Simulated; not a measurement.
Species: C2H6N2O, SMILES `NC/N=C/O` (charge 0, multiplicity 1).

Q: Give a relaxed geometry from r2SCAN-D4/def2-TZVP run with an electronic-structure code.

A: Several could match; the one computed here: the end point of this relaxation (other conformers can exist; outside a Z-matrix the atoms follow the SMILES, hydrogens last).
Z-matrix (Å, degrees):
```
N
C 1 1.2602
O 2 1.3458 1 122.86
H 3 0.9715 2 106.19 1 -0.55
H 2 1.0953 1 126.26 3 179.97
C 1 1.4613 2 117.37 5 1.06
H 6 1.0938 1 107.68 2 -119.47
H 6 1.1001 7 107.70 1 -120.37
N 6 1.4469 7 107.93 8 -116.60
H 9 1.0151 6 109.62 7 -178.71
H 9 1.0154 10 106.35 6 -118.12
```
